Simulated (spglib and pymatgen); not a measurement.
The cell below is in an arbitrary setting: basis, origin, orientation and order of atoms are not standard.

```
In2Pt2O7
1.0
  -10.01114    -5.00557    -5.00557
    0.00000     5.00557     5.00557
    5.00557    10.01114     5.00557
In O Pt
4 14 4
Direct
  0.01624   0.73461   0.19655
  0.51624   0.73461   0.19655
  0.51624   0.23461   0.69655
  0.51624   0.73461   0.69655
  0.35916   0.39169   0.13239
  0.64124   0.10961   0.69655
  0.67332   0.51337   0.26071
  0.39124   0.35961   0.69655
  0.67332   0.07753   0.26071
  0.10916   0.07753   0.69655
  0.35916   0.82753   0.69655
  0.92332   0.82753   0.26071
  0.92332   0.26337   0.26071
  0.10916   0.64169   0.13239
  0.92332   0.39169   0.69655
  0.35916   0.95585   0.13239
  0.10916   0.20585   0.13239
  0.67332   0.64169   0.69655
  0.01624   0.73461   0.69655
  0.01624   0.23461   0.19655
  0.01624   0.23461   0.69655
  0.51624   0.23461   0.19655
```

Q: Find the space group, the conventional cell and the occupied Wyckoff positions.

A: Cubic, point group m-3m, Pearson symbol cF88; the primitive cell holds 22 atoms. Sites, in one of the equivalent choices of origin:

Space group Fd-3m, origin choice 1 (No. 227); a = b = c = 10.0111 Å, α = β = γ = 90.00°

```tsv
atom	site	symmetry	x	y	z
In	16d	.-3m	0.6250	0.6250	0.6250
Pt	16c	.-3m	0.1250	0.1250	0.1250
O	8b	-43m	0.5000	0.5000	0.5000
O	48f	2.mm	0.0000	0.0000	0.2179
```

The structure is the DFT-relaxed one (GGA, GGA+U or r2SCAN) of Materials Project entry mp-755116. Analysis: spglib and pymatgen, 0.01 Å.
